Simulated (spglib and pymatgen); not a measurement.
**Ni₂Mo₄C in Fd-3m**

```cif
data_C16Mo64Ni32
_chemical_formula_sum 'Ni32 Mo64 C16'
_space_group_name_H-M_alt 'Fd-3m :1'
_space_group_IT_number 227
_space_group_name_Hall 'F 4d 2 3 -1d'
_cell_length_a 11.23948
_cell_length_b 11.23948
_cell_length_c 11.23948
_cell_angle_alpha 90.000
_cell_angle_beta 90.000
_cell_angle_gamma 90.000
loop_
_atom_site_label
_atom_site_type_symbol
_atom_site_symmetry_multiplicity
_atom_site_Wyckoff_symbol
_atom_site_fract_x
_atom_site_fract_y
_atom_site_fract_z
_atom_site_occupancy
Ni1 Ni 32 e 0.41771 0.41771 0.41771 1
Mo1 Mo 16 d 0.62500 0.62500 0.62500 1
Mo2 Mo 48 f 0.00000 0.00000 0.18961 1
C1 C 16 c 0.12500 0.12500 0.12500 1
```

Task: Decompose the zone-centre vibrations into irreducible representations and say which are IR or Raman active.

Result: Point group m-3m, 28 atoms in the primitive cell, 84 modes. Γ = 2A1g + 2Eg + 3T1g + 5T2g + 4A2u + 4Eu + 9T1u + 5T2u. Acoustic: T1u. IR active: 8T1u. Raman active: 2A1g + 2Eg + 5T2g. Silent: 3T1g + 4A2u + 4Eu + 5T2u. (Labels as in phonopy's character tables, standard setting.)

Coordinates from mp-21536 of the Materials Project (computed, not measured). Analysis: spglib and pymatgen, 0.01 Å.
